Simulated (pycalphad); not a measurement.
All values are pycalphad results on the COST 507 light-alloy database (1999) (1 atm), not direct measurements. These are 1990s assessments: newer ones move some temperatures and phases. Kinetics are ignored, which matters at the lower temperatures.

Molar enthalpy of Al-1W (at.%) in equilibrium (SER reference):

```json
[
 {"T (K)": "1850", "H (kJ/mol)": "57.76", "phases": "liquid"},
 {"T (K)": "1750", "H (kJ/mol)": "54.58", "phases": "liquid"},
 {"T (K)": "1650", "H (kJ/mol)": "51.41", "phases": "liquid"},
 {"T (K)": "1550", "H (kJ/mol)": "48.24", "phases": "liquid"},
 {"T (K)": "1450", "H (kJ/mol)": "45.07", "phases": "liquid"},
 {"T (K)": "1400", "H (kJ/mol)": "43.48", "phases": "liquid"},
 {"T (K)": "1350", "H (kJ/mol)": "41.89", "phases": "liquid"},
 {"T (K)": "1250", "H (kJ/mol)": "38.31", "phases": "liquid + AL4W"},
 {"T (K)": "1100", "H (kJ/mol)": "33.03", "phases": "liquid + AL5W"},
 {"T (K)": "1000", "H (kJ/mol)": "29.76", "phases": "liquid + AL5W"},
 {"T (K)": "900", "H (kJ/mol)": "16.38", "phases": "fcc + AL12W"},
 {"T (K)": "850", "H (kJ/mol)": "14.76", "phases": "fcc + AL12W"},
 {"T (K)": "800", "H (kJ/mol)": "13.19", "phases": "fcc + AL12W"},
 {"T (K)": "700", "H (kJ/mol)": "10.19", "phases": "fcc + AL12W"},
 {"T (K)": "600", "H (kJ/mol)": "7.32", "phases": "fcc + AL12W"},
 {"T (K)": "500", "H (kJ/mol)": "4.57", "phases": "fcc + AL12W"}
]
```

Cooling from 1350 K to 900 K, across the freezing range, releases 25.5 kJ/mol, or 894 J/g. The slope is 32 J/(mol K) in the liquid and 32 J/(mol K) just below the solidus, where it includes any heat of precipitation. Liquidus 1319 K, solidus 934 K. Changes were sought between steps of 50 K, so a narrower field can be missed.

Database names, with the compositions (at.%) that they take in these runs: AL4W: Al 80 W 20; AL5W: Al 83 W 17; AL12W: Al 92 W 8.
